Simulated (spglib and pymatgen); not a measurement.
**MgVCuO₄ structure problem**

This cell was written in a non-standard basis with a shifted origin.

```
CELL_PARAMETERS angstrom
      2.89804    -4.39120     6.33993
      2.89804     4.39120     6.33993
      0.00000    -8.78241     6.33993
ATOMIC_POSITIONS crystal
  Cu 0.25651 0.55250 0.29241
  Cu 0.42361 0.38540 0.79241
  Mg 0.34006 0.46895 0.54241
  Mg 0.84006 0.96895 0.04241
  O  0.82592 0.48931 0.78619
  O  0.60908 0.19993 0.51351
  O  0.05128 0.75773 0.07131
  O  0.85420 0.44859 0.29863
  O  0.62884 0.18017 0.01351
  O  0.30726 0.99553 0.79863
  O  0.07104 0.73797 0.57131
  O  0.37286 0.94237 0.28619
  V  0.73351 0.07550 0.79241
  V  0.94661 0.86240 0.29241
```

Q: Find the space group, the conventional cell and the occupied Wyckoff positions.

A: Orthorhombic, point group mmm, Pearson symbol oS28; the primitive cell holds 14 atoms. Sites, in one of the equivalent choices of origin:

Space group Cmcm (No. 63); a = 5.7961 Å, b = 8.7824 Å, c = 6.3399 Å, α = β = γ = 90.00°

```
atom  site  symmetry       x       y       z
----  ----  --------  ------  ------  ------
Mg      4a     2/m..  0.0000  0.0000  0.0000
V       4c       m2m  0.0000  0.6434  0.2500
Cu      4c       m2m  0.0000  0.3336  0.2500
O       8g       ..m  0.2469  0.0235  0.2500
O       8f       m..  0.0000  0.2401  0.5289
```

Structure: Materials Project mp-1103557, relaxed with DFT. By spglib and pymatgen, symprec 0.01 Å.
